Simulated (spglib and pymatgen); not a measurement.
```
CELL_PARAMETERS angstrom
     -2.56080     2.56080     9.07714
      2.56080    -2.56080     9.07714
      2.56080     2.56080    -9.07714
ATOMIC_POSITIONS crystal
  Sr 0.00000 0.50000 0.50000
  Sr 0.50000 0.00000 0.50000
  Sr 0.32226 0.32226 0.00000
  Sr 0.67774 0.67774 0.00000
  Bi 0.13488 0.13488 0.00000
  Bi 0.86512 0.86512 0.00000
```

**Question.** Give it as an XYZ file.

**Answer.** 
```xyz
6
Lattice="-2.5608 2.5608 9.0771 2.5608 -2.5608 9.0771 2.5608 2.5608 -9.0771" Properties=species:S:1:pos:R:3 pbc="T T T"
Sr     2.5608     0.0000     0.0000
Sr     0.0000     2.5608     0.0000
Sr     0.0000     0.0000     5.8504
Sr     0.0000     0.0000    12.3039
Bi     0.0000     0.0000     2.4487
Bi     0.0000     0.0000    15.7056
```

Coordinates from mp-29619 of the Materials Project (computed, not measured). (spglib and pymatgen; tolerance 0.01 Å.)
